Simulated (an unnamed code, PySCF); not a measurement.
C2H2, SMILES `[C]=C` (excited triplet) (charge 0, multiplicity 3). This triplet is an excited state, 2.06 eV above the relaxed singlet at the level B3LYP-D3(BJ)/def2-TZVP (PySCF).

Z-matrix (Å, degrees):
```
C
C 1 1.3090
H 1 1.0913 2 121.26
H 1 1.0913 3 117.48 2 180.00
```
Charge 0, spin multiplicity 3.

Frozen-core energies in 6-31g from the unnamed code at a geometry from B3LYP-D3(BJ)/def2-TZVP; the HF reference has <S^2> = 2.39 and the T1 diagnostic is 0.053.

```tsv
level	energy (Ha)	difference from CCSDTQ (mHa)
HF	-76.71244	154.58
MP2	-76.82668	40.34
CCSD	-76.86169	5.33
CCSD(T)	-76.86562	1.40
CCSDT	-76.86670	0.32
CCSDT(Q)	-76.86704	-0.02
CCSDTQ	-76.86702	0.00
```
